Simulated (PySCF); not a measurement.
Gas-phase reaction: TiCl₄.NH₃ + 3 TiCl₄ + 5 OH ⇌ 4 TiCl₄.H₂O + NO

Computed with PySCF and rigid-rotor harmonic-oscillator thermochemistry at 1 bar. † marks an energy on the PBE0/def2-TZVP geometry and frequencies; other levels use their own. MP2 freezes the core. Open shells (unrestricted): OH (multiplicity 2), NO (multiplicity 2); the rest are closed-shell singlets. Spin-orbit splitting is ignored; it lowers the true energy and changes the entropy of OH, NO. B3LYP is the form with VWN-RPA correlation. Adducts (TiCl₄.NH₃, TiCl₄.H₂O) have no counterpoise correction, and HF, PBE, BLYP, B3LYP and PBE0 lack dispersion. TiCl₄.NH₃, TiCl₄.H₂O: computed as isolated molecules; such fragments, hydroxides, amides, oligomers or adducts are transient or little studied in the gas. MP2 isn't extrapolated to the basis-set limit.

```json
[
 {"level": "B3LYP/def2-TZVP†", "ΔH°(298 K), kJ": "[?]"},
 {"level": "BLYP/def2-TZVP†", "ΔH°(298 K), kJ": "[?]"},
 {"level": "MP2/def2-TZVPP†", "ΔH°(298 K), kJ": "-1132"},
 {"level": "PBE/def2-SVP", "ΔH°(298 K), kJ": "[?]"},
 {"level": "PBE0/def2-SVP†", "ΔH°(298 K), kJ": "-1088"},
 {"level": "PBE0/def2-TZVP", "ΔH°(298 K), kJ": "-1004"}
]
```

Fill in the missing entries.


- B3LYP/def2-TZVP†, ΔH°(298 K), kJ: -973
- BLYP/def2-TZVP†, ΔH°(298 K), kJ: -997
- PBE/def2-SVP, ΔH°(298 K), kJ: -1186
